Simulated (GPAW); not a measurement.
Band structure of CdPd (P1, 2 atoms in the cell).

```xyz
2
Lattice="3.0373 0.0000 0.0000 0.0000 3.0373 0.0000 0.0000 0.0000 3.6935" Properties=species:S:1:pos:R:3 pbc="T T T"
Cd    -0.0331     0.0255    -0.0016
Pd     1.5517     1.4931     1.8483
```

Level of theory: LDA (Perdew-Wang 92), GPAW PAW datasets LDA (gpaw-data 1.0.1) (plane waves; GPAW).

Settings: mode = pw; ecut = 550 eV; xc = LDA; kpts = 9 9 8; mesh shift (steps) = 0 0 0; occupations.name = fermi-dirac; occupations.width = 0.1 eV; nbands = -6; convergence.density = 1e-05 e/electron; symmetry.symmorphic = false; symmetry.tolerance = 0.0005; maxiter = 120; bandpath_npoints = 40.

The starting cell comes from a database of computed structures (which also holds hypothetical and non-ambient phases and stackings), without a prior relaxation at this level. Its atoms were displaced at random from the sites of space group no. 123. Spin polarisation is off.

Levels in eV from the Fermi level, bands 11 to 18:
| point | 11 | 12 | 13 | 14 | 15 | 16 | 17 | 18 |
|---|---|---|---|---|---|---|---|---|
| Γ | -3.10 | -1.72 | -1.71 | -1.42 | 2.76 | 8.08 | 8.09 | 8.73 |
| X | -3.40 | -3.39 | -2.39 | -1.91 | 0.21 | 9.80 | 9.91 | 10.16 |
| M | -2.15 | -2.15 | -0.84 | -0.01 | 0.01 | 4.57 | 5.34 | 10.06 |
| Z | -3.73 | -2.34 | -2.34 | -1.79 | -1.51 | 12.40 | 12.46 | 13.67 |
| R | -1.94 | -1.74 | -1.47 | -1.36 | -0.73 | 2.98 | 3.61 | 13.84 |
| A | -4.00 | -1.65 | -0.83 | 3.55 | 5.35 | 5.45 | 5.47 | 5.53 |

Bands cross the Fermi level along this path, so the cell is metallic at this level.
